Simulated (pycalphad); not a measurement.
All values are pycalphad results on the COST 507 light-alloy database (1999) (1 atm), not direct measurements. The data set is of 1999 and partly superseded. Amounts are mole fractions of atoms.

Alloy Al-23.62Zn (at.%). At 850 K the liquid holds 25.2 and the fcc solid 9.95 at.% Zn; the final invariant liquid holds 88.4 at.%.

**Question.** Use the Scheil equation x_L = x₀ f_L^(k−1) with a constant partition coefficient to estimate the liquid left at the invariant point, and compare with a stepwise Scheil-Gulliver run on the full database.

**Answer.** k = 0.40, so f_L = (88.4/23.62)^(1/(k − 1)) ≈ 0.11. The stepwise run (steps of 2 K), in which k changes along the path, leaves 0.085 at 654 K.
